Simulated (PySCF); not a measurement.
dichlorodifluoromethane (CCl₂F₂), SMILES FC(F)(Cl)Cl.

Coordinates come from a PBE-D3(BJ)/def2-SVP optimisation.

The numbers are results of TDDFT-PBE/def2-SVPD (PySCF 2.14.0), not measurements.

Vertical excitations. Gas-phase values at a fixed geometry. State labels are in the subgroup C2v.

Computed excitation energies, oscillator strengths and character:
```
state  symmetry  energy (eV)  λ (nm)      f                                                main pairs
-----  --------  -----------  ------  -----  --------------------------------------------------------
S1           B1         6.20     200  0.022                                            HOMO→LUMO 98 %
S2           A2         6.37     195  0.000                                          HOMO−1→LUMO 98 %
S3           B2         6.76     183  0.000                                          HOMO−2→LUMO 93 %
S4           A1         7.06     176  0.001                        HOMO→LUMO+1 57 %, HOMO−3→LUMO 43 %
S5           A1         7.45     166  0.001                        HOMO−3→LUMO 56 %, HOMO→LUMO+1 43 %
S6           B2         7.59     163  0.001                                        HOMO−1→LUMO+1 93 %
S7           A2         7.94     156  0.000                                        HOMO−2→LUMO+1 98 %
S8           B1         8.19     151  0.025                      HOMO−3→LUMO+1 49 %, HOMO−4→LUMO 48 %
S9           B1         8.37     148  0.040                                          HOMO→LUMO+2 98 %
S10          B1         8.52     146  0.090  HOMO−3→LUMO+1 45 %, HOMO−4→LUMO 37 %, HOMO−1→LUMO+3 10 %
T1           B1         5.57     222      0                                            HOMO→LUMO 99 %
T2           A2         5.89     210      0                                          HOMO−1→LUMO 98 %
T3           B2         6.29     197      0                                          HOMO−2→LUMO 95 %
T4           A1         6.60     188      0                        HOMO−3→LUMO 68 %, HOMO→LUMO+1 31 %
```
Triplets are in the Tamm–Dancoff approximation, which puts them higher than full response would, so one can lie above its singlet here.
